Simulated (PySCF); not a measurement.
Gas-phase reaction: 2 H₂BNH₂ ⇌ B₂H₆ + 2 N + 2 H

Energies from PySCF, thermal terms from the rigid-rotor harmonic-oscillator model, ideal gas at 1 bar. † marks an energy on the PBE0/def2-TZVP geometry and frequencies; other levels use their own. 6-31G* has spherical d functions here. Open shells (unrestricted): N (multiplicity 4), H (multiplicity 2); the rest are closed-shell singlets. B3LYP is the form with VWN-RPA correlation. H₂BNH₂: computed as isolated molecules; such fragments, hydroxides, amides, oligomers or adducts are transient or little studied in the gas.

r2SCAN/def2-TZVP† gives ΔH°(298 K) = 1552 kJ.

Q: What do PBE0/def2-SVP†, PBE/def2-SVP, B3LYP/6-31G* give?

A: PBE0/def2-SVP†: 1581 kJ; PBE/def2-SVP: 1645 kJ; B3LYP/6-31G*: 1563 kJ. For scale, ΔH°(298 K) is 1552 kJ at this level, 1597 kJ at ωB97M-V/def2-TZVP†, and runs from 970 to 2353 kJ over the 20 levels computed.
